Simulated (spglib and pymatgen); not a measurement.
Film: Mn3ZnN, Pm-3m (No. 221), a = b = c = 3.9624 Å, α = β = γ = 90.00°.

Substrate: CaF2, Fm-3m (No. 225), a = b = c = 5.5160 Å, α = β = γ = 90.00°; face (001).

Find a small coincidence cell for low-index faces of Mn3ZnN on CaF2 (001), and its misfit.

One answer among several that fit: lattice matching after Zur and McGill, cells up to 250 Å², about 3 % in length and 1 % in angle, strain as put on the film; geometry alone, chemistry at the interface ignored.

```tsv
film face	film meshes	substrate meshes	area (Å²)	side 1 (Å)	side 2 (Å)	angle (°)	strain 1 (%)	strain 2 (%)
(001)	1	1	15.2	3.90	3.90	90.0	-1.6	-1.6
(110)	5	7	106.5	3.90	27.30	90.0	-1.6	-2.6
(111)	5	9	136.9	5.52	24.97	83.7	-1.6	+2.2
(211)	4	10	152.1	5.52	27.58	90.0	-1.6	+0.5
```

CaF2: Coordinates from mp-2741 of the Materials Project (computed, not measured).

Coordinates from mp-15805 of the Materials Project (computed, not measured). (spglib and pymatgen; tolerance 0.01 Å.)
